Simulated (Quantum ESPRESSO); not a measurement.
Quadrupole interaction in Cs3YBr6

```yaml
crystal:
  lattice:
    - [0.00000, 6.22775, 6.22775]
    - [6.22775, 0.00000, 6.22775]
    - [6.22775, 6.22775, 0.00000]
  atoms:
    - { symbol: Cs, position: [0.75000, 0.75000, 0.75000] }
    - { symbol: Cs, position: [0.25000, 0.25000, 0.25000] }
    - { symbol: Cs, position: [0.50000, 0.50000, 0.50000] }
    - { symbol: Y, position: [0.00000, 0.00000, 0.00000] }
    - { symbol: Br, position: [0.77506, 0.22494, 0.22494] }
    - { symbol: Br, position: [0.22494, 0.77506, 0.77506] }
    - { symbol: Br, position: [0.22494, 0.77506, 0.22494] }
    - { symbol: Br, position: [0.77506, 0.22494, 0.77506] }
    - { symbol: Br, position: [0.22494, 0.22494, 0.77506] }
    - { symbol: Br, position: [0.77506, 0.77506, 0.22494] }
```
The geometry is a computed Materials Project entry, not a measured one. It is Cs3YBr6 in Fm-3m; whether this form has been observed was not checked. Stability against distortions was not tested. The run has no spin polarisation.

Convention: |Vzz| is the largest principal value, η_Q = (Vxx − Vyy)/Vzz, |C_Q| = |eQVzz/h|. Cores are frozen. Against all-electron runs on small test molecules, this scheme's |Vzz| missed by −5 % on Br. The structure is static (0 K, no zero-point motion).

Quadrupole moments taken as inputs (sizes, barn, from the tables of PySCF and pymatgen): ¹³³Cs 0.00343, ⁷⁹Br 0.313.

Problem. What do the calculations give at each independent site (field gradients by the PAW reconstruction of the field gradient on a scalar-relativistic PBE ground state (a modified build of Quantum ESPRESSO, JTH datasets), 20 Ha, k-mesh 3×3×3 through Γ)?

Solution. 
```tsv
site	site symmetry	Vzz (10²¹ V/m²)	η_Q	∣C_Q∣ (MHz)
Cs1 (atoms 1, 2)	-43m	0	–	0 (¹³³Cs)
Cs2 (atom 3)	m-3m	0	–	0 (¹³³Cs)
Y (atom 4)	m-3m	0	–	–
Br (atoms 5, 6, 7, 8, 9, 10)	4mm	7.33	0.00	55.5 (⁷⁹Br)
```
